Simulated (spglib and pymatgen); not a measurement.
```yaml
crystal:
  lattice:
    - [-2.19176, 2.19176, 5.25626]
    - [2.19176, -2.19176, 5.25626]
    - [2.19176, 2.19176, -5.25626]
  atoms:
    - { symbol: Sr, position: [0.00000, 0.00000, 0.00000] }
    - { symbol: Si, position: [0.61054, 0.61054, 0.00000] }
    - { symbol: Si, position: [0.38946, 0.38946, 0.00000] }
    - { symbol: Ag, position: [0.75000, 0.25000, 0.50000] }
    - { symbol: Ag, position: [0.25000, 0.75000, 0.50000] }
```

Task: Convert this structure to an XYZ file.

Result: 
```xyz
5
Lattice="-2.1918 2.1918 5.2563 2.1918 -2.1918 5.2563 2.1918 2.1918 -5.2563" Properties=species:S:1:pos:R:3 pbc="T T T"
Sr     0.0000     0.0000     0.0000
Si     0.0000     0.0000     6.4183
Si     0.0000     0.0000     4.0942
Ag     0.0000     2.1918     2.6281
Ag     2.1918     0.0000     2.6281
```

The structure is the DFT-relaxed one (GGA, GGA+U or r2SCAN) of Materials Project entry mp-7880. Worked out with spglib and pymatgen to 0.01 Å.
